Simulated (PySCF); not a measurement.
Gas-phase reaction: 2 AlCl3 + AlCH3 + 3 C2H4 → 3 Al(CH3)Cl2 + 2 C2H3 (vinyl)

Energies from PySCF, thermal terms from the rigid-rotor harmonic-oscillator model, ideal gas at 1 bar. † marks an energy on the PBE0/def2-TZVP geometry and frequencies; other levels use their own. 6-31G* has spherical d functions here. Open shells (unrestricted): C2H3 (vinyl) (multiplicity 2); the rest are closed-shell singlets. B3LYP is the form with VWN-RPA correlation. Methyl groups turn as free rotors in Al(CH3)Cl2. AlCH3, Al(CH3)Cl2: computed as isolated molecules; such fragments, hydroxides, amides, oligomers or adducts are transient or little studied in the gas. The harmonic model lacks anharmonicity and excited electronic states, which grow with temperature; levels with a mode under 35 cm⁻¹ are left out.

ΔH° and ΔS° at 298 K: B3LYP/6-31G* 138 kJ, -55 J/K; PBE/def2-SVP 121 kJ, -55 J/K; PBE0/def2-QZVP† 110 kJ, -54 J/K; PBE0/def2-SVP† 105 kJ, -54 J/K.

### Question
With the heat capacities included, give log10 K (1 bar) at 500, 1000, 1800, 2000, 2500 K from B3LYP/6-31G*, PBE/def2-SVP, PBE0/def2-QZVP†, PBE0/def2-SVP†.

### Answer
```
T (K)  B3LYP/6-31G*  PBE/def2-SVP  PBE0/def2-QZVP†  PBE0/def2-SVP†
-----  ------------  ------------  ---------------  --------------
500           -17.2         -15.4            -14.3           -13.7
1000           -9.6          -8.7             -8.1            -7.9
1800           -6.1          -5.6             -5.2            -5.1
2000           -5.7          -5.2             -4.8            -4.7
2500           -4.8          -4.4             -4.2            -4.1
```
